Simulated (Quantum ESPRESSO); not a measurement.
**Worked example: self-consistent single point of ZrO2 (P4_2/nmc, 6 atoms in the cell) in Quantum ESPRESSO**

Method of the run: PBE, PSlibrary PAW (PBE, semicore) pseudopotentials (plane waves; Quantum ESPRESSO 7.5).

Input as run:

```fortran
&control
 calculation = 'scf',
 prefix = 'run',
 outdir = './work',
 pseudo_dir = './',
 verbosity = 'high',
 tprnfor = .true.,
 tstress = .true.,
/
&system
 ibrav = 6,
 celldm(1) = 6.9087876890,
 celldm(3) = 1.451364657234,
 nat = 6,
 ntyp = 2,
 ecutwfc = 55,
 ecutrho = 330,
 occupations = 'fixed',
 nbnd = 28,
/
&electrons
 conv_thr = 1.0d-10,
/
ATOMIC_SPECIES
Zr    91.2240  Zr.pbe-spn-kjpaw_psl.1.0.0.UPF
O     15.9990  O.pbe-n-kjpaw_psl.0.1.UPF
ATOMIC_POSITIONS crystal
Zr    0.0000000000    0.0000000000    0.0000000000
Zr    0.5000000000    0.5000000000    0.5000000000
O     0.0000000000    0.5000000000    0.3017700000
O     0.0000000000    0.5000000000    0.8017700000
O     0.5000000000    0.0000000000    0.1982300000
O     0.5000000000    0.0000000000    0.6982300000
K_POINTS automatic
7 7 5  0 0 0
```

Output, abridged:

```
     file Zr.pbe-spn-kjpaw_psl.1.0.0.UPF: wavefunction(s)  4S 4P renormalized
     file O.pbe-n-kjpaw_psl.0.1.UPF: wavefunction(s)  2P renormalized
     G-vector sticks info
     --------------------
     sticks:   dense  smooth     PW     G-vecs:    dense   smooth      PW
     Sum        1245     845    241                48477    26387    4185

     bravais-lattice index     =            6
     lattice parameter (alat)  =       6.9088  a.u.
     unit-cell volume          =     478.6103 (a.u.)^3
     number of atoms/cell      =            6
     number of atomic types    =            2
     number of electrons       =        48.00
     number of Kohn-Sham states=           28
     kinetic-energy cutoff     =      55.0000  Ry
     charge density cutoff     =     330.0000  Ry
     scf convergence threshold =      1.0E-10
     mixing beta               =       0.7000
     number of iterations used =            8  plain     mixing
     Exchange-correlation= SLA  PW   PBX  PBC
                           (   1   4   3   4   0   0   0)

     crystal axes: (cart. coord. in units of alat)
               a(1) = (   1.000000   0.000000   0.000000 )
               a(2) = (   0.000000   1.000000   0.000000 )
               a(3) = (   0.000000   0.000000   1.451365 )

     reciprocal axes: (cart. coord. in units 2 pi/alat)
               b(1) = (  1.000000  0.000000  0.000000 )
               b(2) = (  0.000000  1.000000  0.000000 )
               b(3) = (  0.000000  0.000000  0.689007 )

     ./Zr.pbe-spn-kjpaw_psl.1.0.0.UPF
     Pseudo is Projector augmented-wave + core cor, Zval = 12.0
     Shape of augmentation charge: PSQ
     Using radial grid of 1225 points,  6 beta functions with:
     Q(r) pseudized with 0 coefficients

     ./O.pbe-n-kjpaw_psl.0.1.UPF
     Pseudo is Projector augmented-wave + core cor, Zval =  6.0
     Shape of augmentation charge: BESSEL
   [... lines left out ...]
         6        O      tau(   6) = (   0.5000000   0.0000000   1.0133863  )

   Crystallographic axes

     site n.     atom                  positions (cryst. coord.)
         1        Zr     tau(   1) = (  0.0000000  0.0000000  0.0000000  )
         2        Zr     tau(   2) = (  0.5000000  0.5000000  0.5000000  )
         3        O      tau(   3) = (  0.0000000  0.5000000  0.3017700  )
         4        O      tau(   4) = (  0.0000000  0.5000000  0.8017700  )
         5        O      tau(   5) = (  0.5000000  0.0000000  0.1982300  )
         6        O      tau(   6) = (  0.5000000  0.0000000  0.6982300  )

     number of k points=    30
                       cart. coord. in units 2pi/alat
        k(    1) = (   0.0000000   0.0000000   0.0000000), wk =   0.0081633
        k(    2) = (   0.0000000   0.0000000   0.1378013), wk =   0.0163265
        k(    3) = (   0.0000000   0.0000000   0.2756027), wk =   0.0163265
   [... 27 lines left out ...]

     Dense  grid:    48477 G-vectors     FFT dimensions: (  40,  40,  60)

     Smooth grid:    26387 G-vectors     FFT dimensions: (  36,  36,  48)

     Initial potential from superposition of free atoms

     starting charge      47.9958, renormalised to      48.0000
     Self-consistent Calculation

     iteration #  1     ecut=    55.00 Ry     beta= 0.70
     Davidson diagonalization with overlap

---- Real-time Memory Report at c_bands before calling an iterative solver
           196 MiB given to the printing process from OS
            82 MiB allocation reported by mallinfo(arena+hblkhd)
------------------
     ethr =  1.00E-02,  avg # of iterations =  2.0

     total energy              =    -780.79704745 Ry
     estimated scf accuracy    <       2.27753547 Ry

     iteration #  2     ecut=    55.00 Ry     beta= 0.70
     Davidson diagonalization with overlap

---- Real-time Memory Report at c_bands before calling an iterative solver
           274 MiB given to the printing process from OS
           124 MiB allocation reported by mallinfo(arena+hblkhd)
------------------
     ethr =  4.74E-03,  avg # of iterations =  5.7

     total energy              =    -780.23981855 Ry
     estimated scf accuracy    <       8.06759368 Ry

     iteration #  3     ecut=    55.00 Ry     beta= 0.70
   [... lines left out ...]
------------------
     ethr =  4.74E-03,  avg # of iterations =  4.1

     total energy              =    -782.00479381 Ry
     estimated scf accuracy    <       0.07617863 Ry

   [... 11 blocks of this kind left out ...]

     iteration # 15     ecut=    55.00 Ry     beta= 0.70
     Davidson diagonalization with overlap

---- Real-time Memory Report at c_bands before calling an iterative solver
           279 MiB given to the printing process from OS
           130 MiB allocation reported by mallinfo(arena+hblkhd)
------------------
     ethr =  2.96E-13,  avg # of iterations =  5.5

     total energy              =    -782.00354447 Ry
     estimated scf accuracy    <          2.4E-10 Ry

     iteration # 16     ecut=    55.00 Ry     beta= 0.70
     Davidson diagonalization with overlap

---- Real-time Memory Report at c_bands before calling an iterative solver
           279 MiB given to the printing process from OS
           130 MiB allocation reported by mallinfo(arena+hblkhd)
------------------
     ethr =  2.96E-13,  avg # of iterations =  2.0
     End of self-consistent calculation

          k = 0.0000 0.0000 0.0000 (  3299 PWs)   bands (ev):

   -37.1937 -37.1540 -15.6035 -15.1670 -15.1670 -15.0921 -15.0491 -15.0491
    -6.8520  -5.6876  -5.2382  -4.8596   5.8474   6.1174   6.2656   6.2656
     8.1502   8.1502   9.2080   9.2080   9.8297  10.3391  10.4195  10.4195
    14.3777  14.8524  15.4736  15.5390

     occupation numbers
     1.0000   1.0000   1.0000   1.0000   1.0000   1.0000   1.0000   1.0000
     1.0000   1.0000   1.0000   1.0000   1.0000   1.0000   1.0000   1.0000
     1.0000   1.0000   1.0000   1.0000   1.0000   1.0000   1.0000   1.0000
     0.0000   0.0000   0.0000   0.0000

          k = 0.0000 0.0000 0.1378 (  3324 PWs)   bands (ev):

   -37.1900 -37.1578 -15.5594 -15.1559 -15.1559 -15.1464 -15.0605 -15.0605
    -6.7085  -5.6154  -5.4119  -4.9425   6.1439   6.3663   6.3663   6.4506
     7.7740   7.7740   9.2963   9.5163   9.5163   9.7895  10.4446  10.4446
    14.4682  14.9902  15.3514  15.5322

     occupation numbers
     1.0000   1.0000   1.0000   1.0000   1.0000   1.0000   1.0000   1.0000
     1.0000   1.0000   1.0000   1.0000   1.0000   1.0000   1.0000   1.0000
     1.0000   1.0000   1.0000   1.0000   1.0000   1.0000   1.0000   1.0000
     0.0000   0.0000   0.0000   0.0000

   [... 28 blocks of this kind left out ...]

     highest occupied, lowest unoccupied level (ev):    10.4856   14.3777

!    total energy              =    -782.00354447 Ry
     estimated scf accuracy    <          5.8E-11 Ry

     The total energy is the sum of the following terms:
     one-electron contribution =     -52.55706487 Ry
     hartree contribution      =      57.26145498 Ry
     xc contribution           =     -65.91268443 Ry
     ewald contribution        =    -262.73701365 Ry
     one-center paw contrib.   =    -458.05823649 Ry
      -> PAW hartree energy AE =     205.39080276 Ry
      -> PAW hartree energy PS =    -204.19131215 Ry
      -> PAW xc energy AE      =    -519.48704341 Ry
      -> PAW xc energy PS      =      60.22931631 Ry
      -> total E_H with PAW    =      58.46094559 Ry
      -> total E_XC with PAW   =    -525.17041153 Ry

     convergence has been achieved in  16 iterations

     Forces acting on atoms (cartesian axes, Ry/au):

     atom    1 type  1   force =     0.00000000    0.00000000    0.00000000
     atom    2 type  1   force =     0.00000000    0.00000000    0.00000000
     atom    3 type  2   force =     0.00000000    0.00000000    0.00875227
     atom    4 type  2   force =     0.00000000    0.00000000    0.00875227
     atom    5 type  2   force =     0.00000000    0.00000000   -0.00875227
     atom    6 type  2   force =     0.00000000    0.00000000   -0.00875227

     Total force =     0.017505     Total SCF correction =     0.000001

          total   stress  (Ry/bohr**3)                   (kbar)     P=      -64.89
  -0.00046085   0.00000000   0.00000000          -67.79        0.00        0.00
   0.00000000  -0.00046085   0.00000000            0.00      -67.79        0.00
   0.00000000   0.00000000  -0.00040171            0.00        0.00      -59.09

   JOB DONE.
```

The run converged in 16 iterations.

The starting cell comes from a database of computed structures (which also holds hypothetical and non-ambient phases and stackings), without a prior relaxation at this level. Its lattice was rescaled by a random factor within 2.5 % of one. With a pressure of about -6 GPa the cell is away from its equilibrium volume at this level.

Cost on one core of a shared machine: roughly 90 s.
